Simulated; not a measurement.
# 1T-TiSTe monolayer in a perpendicular field

Wanted: the out-of-plane response of the 1T-TiSTe monolayer. A positive field points along +c.

Main program and level: unnamed code; plane-wave DFT, PBE-D3(BJ), built-in PAW.

Report form: the programs' logs are mostly left out.

### 1. The structure

The cell holds 3 atoms: 1 Te, 1 Ti and 1 S. Cell: a = 3.580 Å, b = 3.580 Å, c = 37.772 Å, α = 90.0°, β = 90.0°, γ = 120.0°. Vacuum lies along c.

### 2. Relaxing the slab

The starting cell is a guess, so the in-plane lattice and the atoms are relaxed first, with the slab cut off from its images along the normal.

Input file input.yaml:

```yaml
crystal:
  lattice:
    - [3.58, 0.0, 0.0]
    - [-1.79, 3.1003709455, 0.0]
    - [0.0, 0.0, 37.7717493305]
  atoms:
    - { symbol: Te, position: [0.6666666667, 0.3333333333, 0.4553667835] }
    - { symbol: Ti, position: [0.0, 0.0, 0.5069313104] }
    - { symbol: S, position: [0.3333333333, 0.6666666667, 0.5446332165] }
  periodic: [true, true, false]
kpoints:
  mp_grid: { grid: [12, 12, 1] }
hamiltonian:
  xc: pbe
  dispersion: d3bj
scf:
  occupations: { method: fermi_dirac, width: 0.05 }
  convergence: { dr2_threshold: 1.0e-09 }
relax:
  f_tol: 0.004
  max_steps: 90
  cell: {}
output:
  write_potential: true
  write_density: true
  volumetric_format: npy
```

Started as:

```
> dft run input.yaml --threads 2 --pin off --max-ram 3072MiB --backend cpu --events-out ev --progress --plain --runs-dir out
```

The job ended after 33 s (2 threads of Intel Xeon Platinum 8559C (Emerald Rapids), shared host; peak memory 0.71 GiB; 63 s of CPU time).

Step by step:

```tsv
step	energy less that of the first step (eV)	largest force component (eV/Å)	volume (Å³)
1	0.0000	1.6332	419.24
2	-0.1464	0.9529	416.48
3	-0.1994	0.0350	411.58
4	-0.2000	0.0234	409.80
5	-0.2001	0.0038	408.59
6*	-0.1999	0.0038	408.59
```

Relaxation steps marked * repeat the geometry before them on a plane-wave basis chosen anew for their cell, so energy and pressure can jump there.

Forces are held to the 6 operations that the run works with; a distortion that breaks them can't arise in this run.

```tsv
cell as run	before	after	change
a (Å)	3.580	3.534	-1.3 %
b (Å)	3.580	3.534	-1.3 %
```

The atoms that moved most (Å, along periodic axes as changes of fractional coordinates times the final cell, across vacuum about the mean position):

```tsv
atom	dx	dy	dz	length
S3	0.000	0.000	-0.134	0.134
Te1	0.000	0.000	0.086	0.086
Ti2	0.000	0.000	0.047	0.047
```

Final coordinates:

```cif
data_structure
_symmetry_space_group_name_H-M 'P 1'
_symmetry_Int_Tables_number 1
_cell_length_a 3.5342
_cell_length_b 3.5342
_cell_length_c 37.7717
_cell_angle_alpha 90.000
_cell_angle_beta 90.000
_cell_angle_gamma 120.000
_cell_volume 408.59
loop_
_atom_site_label
_atom_site_type_symbol
_atom_site_fract_x
_atom_site_fract_y
_atom_site_fract_z
_atom_site_occupancy
Te1 Te 0.66667 0.33333 0.45766 1
Ti2 Ti 0.00000 0.00000 0.50818 1
S3 S 0.33333 0.66667 0.54109 1
```

This step gave:

```yaml
energy_at_zero_smearing: -10385.7067 eV
```

The lattice constant a goes from 3.580 to 3.534 Å.

### 3. Single point, field 0

A sawtooth potential applies the field, turning back in the middle of the vacuum. With the dipole correction the typed value is the field outside the slab. The induced dipole is small, so the SCF threshold is tight.

The cell differs from the one that the last finished run ended in (c 37.772 → 21.152 Å).

Input file input.yaml:

```yaml
crystal:
  lattice:
    - [3.5342152323, 0.0, 0.0]
    - [-1.7671076161, 3.0607201736, 0.0]
    - [0.0, 0.0, 21.1516098716]
  atoms:
    - { symbol: Te, position: [0.6666666667, 0.3333333333, 0.4254995272] }
    - { symbol: Ti, position: [0.0, 0.0, 0.5157222111] }
    - { symbol: S, position: [0.3333333333, 0.6666666667, 0.5745004728] }
kpoints:
  mp_grid: { grid: [18, 18, 1] }
  band_path:
    path: [[0, 0, 0], [0.5, 0, 0], [0.33333333, 0.33333333, 0], [0, 0, 0]]
    npoints: 16
hamiltonian:
  xc: pbe
  dispersion: d3bj
scf:
  occupations: { method: fermi_dirac, width: 0.02585 }
  convergence: { dr2_threshold: 1.0e-10 }
efield:
  axis: 3
  dipole_correction: true
  ramp_position: 0.97
  ramp_width: 0.06
  amplitude: 0
output:
  dos: { projected: true, e_range: [-6, 5] }
  write_potential: true
  write_density: true
  volumetric_format: npy
  elf: true
```

Run time: 8.9 s. Hardware: 2 threads; peak memory 0.61 GiB.

Numbers from this step:

```
energy at zero smearing        : -10385.7083 eV
work function, upper face      : 5.077 eV
work function, lower face      : 4.574 eV
dipole along the normal        : -0.03012 e·Å
step between the vacuum levels : 0.5039 eV
```

Running mean over a fixed 2.8 Å (it still follows the layers) of the planar mean; the ramp of the sawtooth is left out. Electron's electrostatic potential energy less the Fermi level against z:

```tsv
z (Å)	electron's electrostatic potential energy less the Fermi level (eV)
3.0	4.57
3.5	4.57
4.0	4.57
4.5	4.57
5.0	4.57
5.5	4.55
6.0	4.48
6.5	4.19
7.0	3.15
7.5	1.96
8.0	0.994
8.5	-0.517
9.0	-1.93
9.5	-3.61
10.0	-4.68
10.5	-6.00
11.0	-6.75
11.5	-6.52
12.0	-5.00
12.5	-2.61
13.0	-0.222
13.5	2.07
14.0	3.96
14.5	4.84
15.0	5.03
15.5	5.07
16.0	5.08
16.5	5.08
17.0	5.08
17.5	5.08
18.0	5.08
```

The density of states has structure finer than the step of the table below, so its rows give means over 0.25 eV, whole bins alone (the curve runs from -6 to 1.99 eV). Peaks (eV: height): -4.460: 9.95, -3.190: 8.44, -3.080: 11.1, -2.250: 7.44, 0.340: 6.52, 1.200: 15.7, 1.360: 10.5.

The density of states by energy, zero at the Fermi level; means over each step:

```tsv
energy (eV)	density of states (states/eV a cell)
-5.75	0
-5.50	0.506
-5.25	0.976
-5.00	1.30
-4.75	2.33
-4.50	5.20
-4.25	1.67
-4.00	3.11
-3.75	0.929
-3.50	2.85
-3.25	5.55
-3.00	4.63
-2.75	0.750
-2.50	1.10
-2.25	3.63
-2.00	3.32
-1.75	2.85
-1.50	1.35
-1.25	1.05
-1.00	1.44
-0.75	1.21
-0.50	0.728
-0.25	0.536
0.00	1.45
0.25	3.34
0.50	2.95
0.75	0.679
1.00	3.47
1.25	8.47
1.50	3.54
1.75	0
```

Projected DOS per atom over height of the atomic layer and energy from the Fermi level. Layers: Te Ti S from below.

Values in states/eV, 22 rows by 3 columns, each cell a mean:
```
0.00 0.00 0.00
0.79 3.88 0.37
0.97 4.45 0.35
0.10 0.67 0.07
0.33 2.81 0.34
0.12 1.11 0.18
0.18 0.38 0.04
0.54 0.50 0.09
0.70 0.43 0.11
0.81 0.34 0.18
1.72 0.44 0.79
2.11 0.60 0.62
0.53 0.22 0.44
0.35 0.91 1.53
1.19 1.46 3.04
0.19 0.35 0.80
0.68 0.50 1.20
1.49 0.66 1.55
0.66 0.59 1.44
0.35 0.30 0.48
0.23 0.16 0.20
0.00 0.00 0.00
```
Columns: height of the atomic layer (Å) from 9 to 12.2 (not evenly spaced); rows upwards: energy from the Fermi level (eV) from -5.96 to 1.96.

Electronic bands along the path, in eV, zero at the Fermi level:

```tsv
point	band 14	band 15	band 16	band 17	band 18	band 19	band 20	band 21
Γ	-3.05	-2.25	0.24	0.24	0.99	1.03	1.03	3.49
halfway	-3.01	-2.66	-1.68	-0.57	0.21	1.19	1.38	2.56
M	-3.10	-3.08	-2.26	-0.83	-0.05	1.20	1.42	2.90
halfway	-3.43	-3.05	-2.30	-2.14	0.46	1.20	1.29	2.37
K	-4.29	-3.27	-2.68	-2.36	0.90	0.98	1.04	2.33
halfway	-3.24	-2.84	-1.68	-1.36	0.40	0.98	1.56	2.39
Γ	-3.05	-2.25	0.24	0.24	0.99	1.03	1.03	3.49
```

ELF in the ca plane at fractional y = 0.000, with atoms of Ti within 0.2 Å of it. It is the smooth field of the valence electrons, not physical close to the nuclei.

Ten even steps from '0' (0.00) to '9' (0.79), each cell a mean:
```
00000000000000000012221564740000000000000000
00000000000000001245553356523431000000000000
00000000000000125677776311258875200000000000
00000000000001257886677523699997420000000000
00000000000001368986667534799998520000000000
00000000000000246877677411479986310000000000
00000000000000013466774223235653100000000000
00000000000000000123431477731210000000000000
00000000000000000011211541640000000000000000
```
Columns run along c (16.0 Å, from fractional 0.09 to 0.85 of the cell), rows up along a (3.5 Å). Atoms in or near the plane, at fractional coordinates: Ti at (0.52, 0.00).

Valence density in the ca plane at fractional y = 0.000, with atoms of Ti within 0.2 Å of it. It is the smooth field of the valence electrons, not physical close to the nuclei.

Values in units of 1e0 e/Å³, 5 rows by 16 columns, each cell a mean:
```
0.0 0.0 0.0 0.0 0.0 0.0 0.1 0.2 1.6 4.1 0.2 0.0 0.0 0.0 0.0 0.0
0.0 0.0 0.0 0.0 0.0 0.0 0.2 0.3 0.2 0.3 0.3 0.1 0.0 0.0 0.0 0.0
0.0 0.0 0.0 0.0 0.0 0.0 0.2 0.5 0.2 0.2 0.4 0.1 0.0 0.0 0.0 0.0
0.0 0.0 0.0 0.0 0.0 0.0 0.1 0.3 0.4 0.6 0.2 0.1 0.0 0.0 0.0 0.0
0.0 0.0 0.0 0.0 0.0 0.0 0.1 0.1 2.2 5.8 0.2 0.0 0.0 0.0 0.0 0.0
```
Columns run along c (16.0 Å, from fractional 0.09 to 0.85 of the cell), rows up along a (3.5 Å). Atoms in or near the plane, at fractional coordinates: Ti at (0.52, 0.00).

Electrostatic potential energy in the ca plane at fractional y = 0.000, with atoms of Ti within 0.2 Å of it. With pseudopotentials it is smooth inside the atoms' cores, unlike the true potential.

Ten even steps from '0' (-27 eV) to '9' (4 eV), each cell a mean:
```
99999999999999998730000479999999999999999999
99999999999999888862002689999999999999999999
99999999999998777777667788999999999999999999
99999999999998645788888778999999999999999999
99999999999997534688888778999999999999999999
99999999999998756788777888999999999999999999
99999999999999888875335789999999999999999999
99999999999999998850000589999999999999999999
99999999999999998730000379999999999999999999
```
Columns run along c (16.0 Å, from fractional 0.17 to 0.92 of the cell; values clipped at the 3rd and 97th percentile), rows up along a (3.5 Å). Atoms in or near the plane, at fractional coordinates: Ti at (0.52, 0.00).

The work function of the upper face is 5.08 eV.

### 4. Single point, field 0.1 V/Å

input.yaml, as its differences from that of step 3:

```diff
@@ -25,5 +25,4 @@
   ramp_width: 0.06
-  amplitude: 0
+  amplitude: 0.1
 output:
-  dos: { projected: true, e_range: [-6, 5] }
   write_potential: true
@@ -31,2 +30 @@
   volumetric_format: npy
-  elf: true
```

The job ended after 8.8 s (2 threads; peak memory 0.58 GiB; 17 s of CPU time).

The dipole is 0.00236 e·Å, 0.0325 e·Å from its value without field.

### 5. Atoms held, field -0.1 V/Å

input.yaml, as its differences from that of step 4:

```diff
@@ -25,3 +25,3 @@
   ramp_width: 0.06
-  amplitude: 0.1
+  amplitude: -0.1
 output:
```

Wall time 8.8 s (2 threads); peak memory 0.59 GiB; 17 s of CPU time.

The dipole is -0.0626 e·Å, -0.0325 e·Å from its value without field.

### 6. Response, atoms held

This step: plane-wave DFT, PBE-D3(BJ), built-in PAW; response to a field along the normal, atoms held.

The dipoles give the slope, and the difference of two potentials shows where the field is screened.

This step gave:

```
equivalent conductor thickness p/(ε₀AE) : 5.432 Å
distance between the outer atoms        : 3.152 Å
```

Table of dipole of the cell by applied field:

```tsv
applied field (V/Å)	dipole of the cell (e·Å)
-0.1000	-0.0626
0.0000	-0.0301
0.1000	0.00236
```

Local field over the applied field, running mean. From the potentials at -0.1 and 0.1 V/Å; running mean over 2.5 Å. Local field over applied field against z:

```tsv
z (Å)	local field over applied field
4.5	0.997
5.0	0.992
5.5	0.977
6.0	0.940
6.5	0.859
7.0	0.722
7.5	0.553
8.0	0.378
8.5	0.214
9.0	0.0942
9.5	0.0440
10.0	0.0290
10.5	0.0260
11.0	0.0410
11.5	0.0763
12.0	0.151
12.5	0.284
13.0	0.457
13.5	0.635
14.0	0.800
14.5	0.914
15.0	0.969
15.5	0.990
16.0	0.997
16.5	0.999
17.0	1.000
```

Electrons, planar mean, per unit field. Induced electron density against z:

```tsv
z (Å)	induced electron density (e/Å³ per V/Å)
4.11	5.0e-6
4.41	9.8e-6
4.85	2.6e-5
5.14	5.1e-5
5.58	1.3e-4
5.88	2.3e-4
6.17	4.1e-4
6.61	9.2e-4
6.90	0.00150
7.20	0.00230
7.64	0.00339
7.93	0.00325
8.37	0.00130
8.67	8.5e-4
8.96	8.0e-4
9.40	5.4e-4
9.69	3.3e-4
9.99	-5.7e-4
10.43	-8.5e-4
10.72	6.4e-5
11.16	4.2e-4
11.46	5.0e-7
11.75	-5.4e-4
12.19	-6.5e-4
12.49	-0.00167
12.78	-0.00328
13.22	-0.00358
13.51	-0.00263
13.95	-0.00126
14.25	-7.0e-4
14.54	-3.8e-4
14.98	-1.4e-4
15.28	-7.0e-5
15.57	-3.4e-5
16.01	-1.1e-5
16.30	-5.5e-6
16.75	-1.7e-6
17.04	-8.2e-7
```

By hand: between -0.1 and 0.1 V/Å the dipole changes by 0.06495 e·Å, a slope of 0.3247 e·Å²/V. A perfect conductor of thickness t has p = ε₀AEt, so t = 180.95 × 0.3247 / 10.817 = 5.43 Å (e/ε₀ = 180.95 V·Å, A in Å²).

The induced dipole is that of a conductor 5.43 Å thick.

### 7. Summary of results

```yaml
gap_without_field: none
work_function_upper_face: 5.08 eV
step_between_the_vacuum_levels: 0.504 eV
equivalent_conductor_thickness_atoms_held: 5.43 Å
```

In words: The induced dipole equals that of a perfect conductor 5.43 Å thick, while the outer atoms lie 3.15 Å apart. The two faces differ: the vacuum level above lies 0.50 eV higher than the one below. There is no gap over 0.03 eV, with or without the field. The main runs have no spin polarisation; a magnetic state could lie lower and would change these results. Spin-orbit coupling is left out, which matters for the bands of elements this heavy.

[Logs are printed without paths, hosts, clocks, repeated set-up lines and the standing remarks that a program may print on its own settings, such as how far it seeks lower states.]

[Hosts, paths, dates, database ids (printed as entryN), source tags and the programs' standing remarks are cut or masked in the printed files.]

[Maps of the electrostatic potential energy from the program leave out the sawtooth potential of an applied field or a dipole correction, so their vacuum need not be flat; planar profiles and work functions include it.]

[The density of states shown here was stored with 400 of the rows of the run's finer table, so its peaks can read low, often by over a quarter, or be missed, and its means over a window can be off by a tenth or more.]
